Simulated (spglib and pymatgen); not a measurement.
## TmB4Rh in Pbam

Space group Pbam (No. 55); a = 5.914 Å, b = 11.465 Å, c = 3.523 Å, α = β = γ = 90.00°

```csv
atom,site,symmetry,x,y,z
Tm,4g,..m,0.3683,0.3512,0.0000
B,4h,..m,0.2084,0.1871,0.5000
B,4h,..m,0.1356,0.0304,0.5000
B,4h,..m,0.0220,0.3069,0.5000
B,4h,..m,0.1127,0.4527,0.5000
Rh,4g,..m,0.3571,0.0949,0.0000
```

Q: Expand the sites to the full conventional cell.

A: 24 atoms, in fractional coordinates:

```json
[
 {"atom": "Tm", "x": "0.1317", "y": "0.8512", "z": "0.0000"},
 {"atom": "Tm", "x": "0.3683", "y": "0.3512", "z": "0.0000"},
 {"atom": "Tm", "x": "0.6317", "y": "0.6488", "z": "0.0000"},
 {"atom": "Tm", "x": "0.8683", "y": "0.1488", "z": "0.0000"},
 {"atom": "B", "x": "0.2083", "y": "0.1871", "z": "0.5000"},
 {"atom": "B", "x": "0.2917", "y": "0.6871", "z": "0.5000"},
 {"atom": "B", "x": "0.7083", "y": "0.3129", "z": "0.5000"},
 {"atom": "B", "x": "0.7917", "y": "0.8129", "z": "0.5000"},
 {"atom": "B", "x": "0.1356", "y": "0.0304", "z": "0.5000"},
 {"atom": "B", "x": "0.3644", "y": "0.5304", "z": "0.5000"},
 {"atom": "B", "x": "0.6356", "y": "0.4696", "z": "0.5000"},
 {"atom": "B", "x": "0.8644", "y": "0.9696", "z": "0.5000"},
 {"atom": "B", "x": "0.0220", "y": "0.3069", "z": "0.5000"},
 {"atom": "B", "x": "0.4780", "y": "0.8069", "z": "0.5000"},
 {"atom": "B", "x": "0.5220", "y": "0.1931", "z": "0.5000"},
 {"atom": "B", "x": "0.9780", "y": "0.6931", "z": "0.5000"},
 {"atom": "B", "x": "0.1127", "y": "0.4527", "z": "0.5000"},
 {"atom": "B", "x": "0.3873", "y": "0.9527", "z": "0.5000"},
 {"atom": "B", "x": "0.6127", "y": "0.0473", "z": "0.5000"},
 {"atom": "B", "x": "0.8873", "y": "0.5473", "z": "0.5000"},
 {"atom": "Rh", "x": "0.1429", "y": "0.5949", "z": "0.0000"},
 {"atom": "Rh", "x": "0.3571", "y": "0.0949", "z": "0.0000"},
 {"atom": "Rh", "x": "0.6429", "y": "0.9051", "z": "0.0000"},
 {"atom": "Rh", "x": "0.8571", "y": "0.4051", "z": "0.0000"}
]
```

The structure is the DFT-relaxed one (GGA, GGA+U or r2SCAN) of Materials Project entry mp-13343. Worked out with spglib and pymatgen to 0.01 Å.
